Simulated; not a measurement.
Input and output of a self-consistent single point for CuZn (P4mm, 2 atoms in the cell) (unnamed code).

Method of the run: PBE, norm-conserving files (source: dft) (plane waves; the unnamed code).

The change in words: lattice scaled by 0.98; basis.ecutwfc: 420 eV → 1500 eV; hamiltonian.pseudopotentials: {kind: paw} (the program's default PAW files) → {kind: nc, source: dft}. Reference geometry:
```yaml
crystal:
  lattice:
    - [2.94115, 0.00000, 0.00000]
    - [0.00000, 2.94115, 0.00000]
    - [0.00000, 0.00000, 2.94115]
  atoms:
    - { symbol: Zn, position: [0.50000, 0.50000, 0.51700] }
    - { symbol: Cu, position: [0.00000, 0.00000, 0.00000] }
```

Reference input (self-consistent single point, DFT, PBE, plane waves, default PAW files): basis.ecutwfc = 420 eV; kpoints.mp_grid.grid = 11 11 11; hamiltonian.xc = pbe; hamiltonian.pseudopotentials = {kind: paw} (the program's default PAW files); scf.occupations.method = gaussian; scf.occupations.width = 0.1 eV. This run's input differs from it in these lines:

Input for the unnamed code:
```diff
@@ -2,10 +2,10 @@
   lattice:
-    - [2.94115000, 0.00000000, 0.00000000]
-    - [0.00000000, 2.94115000, 0.00000000]
-    - [0.00000000, 0.00000000, 2.94115000]
+    - [2.88232700, 0.00000000, 0.00000000]
+    - [0.00000000, 2.88232700, 0.00000000]
+    - [0.00000000, 0.00000000, 2.88232700]
   atoms:
-    - { symbol: Zn, position_ang: [1.47057500, 1.47057500, 1.52057455] }
+    - { symbol: Zn, position_ang: [1.44116350, 1.44116350, 1.49016306] }
     - { symbol: Cu, position_ang: [0.00000000, 0.00000000, 0.00000000] }
 basis:
-  ecutwfc: 420.0 eV
+  ecutwfc: 1500.0 eV
 kpoints:
@@ -16,3 +16,4 @@
   pseudopotentials:
-    kind: paw
+    kind: nc
+    source: dft
 scf:
```

Output, abridged:

```
SCF iter   1: F=—  HF=-10853.376413 eV  |F-HF|=—  |Δ(HF+E_count)|=         —  Δρ=2.53e-1  dr2=1.21e1  ethr=3.10e-3  ⟨swp⟩=5.0  Hψ=11383  notcnv=0
all-band conjugate gradients solve this SCF's bands
preconditioner: auto → none
SCF iter   2: F=—  HF=-10855.118243 eV  |F-HF|=—  |Δ(HF+E_count)|=    1.74e0  Δρ=2.92e-1  dr2=1.36e1  ethr=3.10e-3  ⟨swp⟩=4.2  Hψ=7901  notcnv=0  defer=48
   [... lines left out ...]
SCF iter   6: F=—  HF=-10851.285266 eV  |F-HF|=—  |Δ(HF+E_count)|=   1.22e-3  Δρ=7.27e-4  dr2=1.07e-4  ethr=1.57e-5  ⟨swp⟩=2.0  Hψ=3469  notcnv=0  defer=55
SCF iter   7: F=—  HF=-10851.285249 eV  |F-HF|=—  |Δ(HF+E_count)|=   1.68e-5  Δρ=1.08e-4  dr2=1.91e-6  ethr=2.73e-7  ⟨swp⟩=2.0  Hψ=3866  notcnv=0  defer=55
SCF iter   8: F=—  HF=-10851.285287 eV  |F-HF|=—  |Δ(HF+E_count)|=   3.82e-5  Δρ=1.58e-5  dr2=5.21e-8  ethr=2.56e-10  ⟨swp⟩=6.3  Hψ=14158  notcnv=0
SCF iter   9: F=-10851.285287 eV  HF=-10851.285287 eV  |F-HF|=3.36e-9  |Δ(HF+E_count)|=   8.55e-9  Δρ=4.53e-6  dr2=3.73e-9  ethr=1.34e-10  ⟨swp⟩=2.8  Hψ=10103  notcnv=0
SCF 1 converged in 9 iterations: F = -10851.285287 eV  dr2 = 3.73e-9
Free energy (F): -10851.285287 eV
Internal energy: -10851.283066 eV  (E = F + TS)
E sigma→0 (E₀):  -10851.284177 eV
Entropy (-TS):   -0.002221 eV (-1.110 meV/atom)
Fermi energy:    18.470090 eV
--- Forces (eV/Å), atoms counted from 1 ---
  atom   1  Zn     0.00000000     0.00000000    -0.31299062
  atom   2  Cu    -0.00000000     0.00000000     0.31299310
--- Stress (GPa, compression-positive) ---
       11.959613       0.000000       0.000000
        0.000000      11.959613       0.000000
        0.000000       0.000000      11.774469
  P = ⅓ Tr σ = 11.8979 GPa (118.979 kbar)
  The stress holds the Pulay correction. Without it, at fixed plane waves, as pw.x and ABINIT print it: P = 11.8819 GPa
```

The run converged in 9 iterations. Against the reference run the pressure goes from 2.80 to 11.90 GPa and the largest force goes from 0.247 to 0.313 eV/Å.

The starting cell has typed, rounded lattice constants, without a prior relaxation at this level. Its lattice was rescaled by up to half a per cent. One atom was moved a little off its site on purpose. For this run, on top of that: lattice scaled by 0.98. Spin polarisation is off. The unnamed code's pressure includes its estimate of the finite-basis (Pulay) stress.
